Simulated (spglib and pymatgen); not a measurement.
The cell below is in an arbitrary setting: basis, origin, orientation and order of atoms are not standard.

```yaml
crystal:
  lattice:
    - [-5.31013, 5.01774, 2.56424]
    - [-6.76341, -1.17580, -11.70508]
    - [-0.13207, -12.78268, 1.36037]
  atoms:
    - { symbol: Br, position: [0.54220, 0.36610, 0.20305] }
    - { symbol: Br, position: [0.72733, 0.85362, 0.38818] }
    - { symbol: Br, position: [0.04220, 0.66762, 0.70305] }
    - { symbol: Br, position: [0.11369, 0.11236, 0.52720] }
    - { symbol: Br, position: [0.54584, 0.86610, 0.70669] }
    - { symbol: Br, position: [0.36071, 0.35362, 0.52156] }
    - { symbol: Br, position: [0.61369, 0.92136, 0.02720] }
    - { symbol: Br, position: [0.11901, 0.92136, 0.02720] }
    - { symbol: Br, position: [0.96903, 0.42136, 0.88254] }
    - { symbol: Br, position: [0.04584, 0.16762, 0.20669] }
    - { symbol: Br, position: [0.61901, 0.11236, 0.52720] }
    - { symbol: Br, position: [0.86071, 0.68010, 0.02156] }
    - { symbol: Br, position: [0.22733, 0.18010, 0.88818] }
    - { symbol: Br, position: [0.97435, 0.61236, 0.38254] }
    - { symbol: Br, position: [0.47435, 0.42136, 0.88254] }
    - { symbol: Br, position: [0.46903, 0.61236, 0.38254] }
    - { symbol: Co, position: [0.27815, 0.18787, 0.43900] }
    - { symbol: Co, position: [0.77815, 0.84585, 0.93900] }
    - { symbol: Co, position: [0.80989, 0.68787, 0.47074] }
    - { symbol: Co, position: [0.30989, 0.34585, 0.97074] }
    - { symbol: Cs, position: [0.67705, 0.17319, 0.83790] }
    - { symbol: Cs, position: [0.52594, 0.59650, 0.68679] }
    - { symbol: Cs, position: [0.02594, 0.43722, 0.18679] }
    - { symbol: Cs, position: [0.41099, 0.67319, 0.07184] }
    - { symbol: Cs, position: [0.06210, 0.93722, 0.72295] }
    - { symbol: Cs, position: [0.17705, 0.86053, 0.33790] }
    - { symbol: Cs, position: [0.56210, 0.09650, 0.22295] }
    - { symbol: Cs, position: [0.91099, 0.36053, 0.57184] }
```

**Question.** Reduce this cell to its standard setting and name the space group.

**Answer.** Orthorhombic, point group mmm, Pearson symbol oP28; the primitive cell holds 28 atoms. Sites, in one of the equivalent choices of origin:

Space group Pnma (No. 62); a = 10.262 Å, b = 7.743 Å, c = 13.570 Å, α = β = γ = 90.00°

| atom | site | symmetry | x | y | z |
|---|---|---|---|---|---|
| Cs | 4c | .m. | 0.0181 | 0.7500 | 0.1704 |
| Cs | 4c | .m. | 0.1330 | 0.2500 | 0.4063 |
| Co | 4c | .m. | 0.2341 | 0.2500 | 0.0790 |
| Br | 8d | 1 | 0.1777 | 0.0027 | 0.6545 |
| Br | 4c | .m. | 0.0018 | 0.2500 | 0.0992 |
| Br | 4c | .m. | 0.1833 | 0.7500 | 0.4132 |

Coordinates from mp-1214168 of the Materials Project (computed, not measured). (spglib and pymatgen; tolerance 0.01 Å.)
